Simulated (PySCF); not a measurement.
Gas-phase reaction: 2 Al(CH3)2Cl = 2 AlCl + 4 H + C4H8 (cyclic)

Method: PySCF energies plus ideal-gas RRHO corrections (1 bar). † marks an energy on the PBE0/def2-TZVP geometry and frequencies; other levels use their own. MP2 freezes the core. 6-31G* has spherical d functions here. Open shells (unrestricted): H (multiplicity 2); the rest are closed-shell singlets. B3LYP is the form with VWN-RPA correlation. Methyl groups turn as free rotors in Al(CH3)2Cl. Al(CH3)2Cl: computed as isolated molecules; such fragments, hydroxides, amides, oligomers or adducts are transient or little studied in the gas. MP2 isn't extrapolated to the basis-set limit; its ΔH°(298 K) is 1200.2 kJ in def2-SVP and 1265.1 kJ in def2-TZVPP. The harmonic model lacks anharmonicity and excited electronic states, which grow with temperature; levels with a mode under 35 cm⁻¹ are left out.

| level | ΔE electronic, kJ | ΔH°(298 K), kJ | ΔS°(298 K), J/K | ΔG°(1600 K), kJ |
|---|---|---|---|---|
| B3LYP/def2-TZVP† | 1350 | 1285 | 487 | 475 |
| BLYP/def2-TZVP† | 1317 | 1251 | 487 | 442 |
| HF/6-31G* | 1097 | 1027 | 492 | 207 |
| HF/def2-TZVP† | 1130 | 1064 | 487 | 255 |
| M06-2X/def2-TZVP† | 1349 | 1283 | 487 | 474 |
| MP2/def2-SVP† | 1266 | 1200 | 487 | 391 |
| PBE/def2-TZVP† | 1307 | 1241 | 487 | 432 |
| PBE0/def2-QZVP† | 1334 | 1268 | 487 | 459 |
| PBE0/def2-TZVP | 1326 | 1260 | 487 | 451 |
| r2SCAN/def2-TZVP† | 1395 | 1329 | 487 | 520 |
| LDA/def2-TZVP† | 1422 | 1356 | 487 | 547 |
ΔH° is lowest at HF/6-31G* and highest at LDA/def2-TZVP†. No reference value is set beside these.
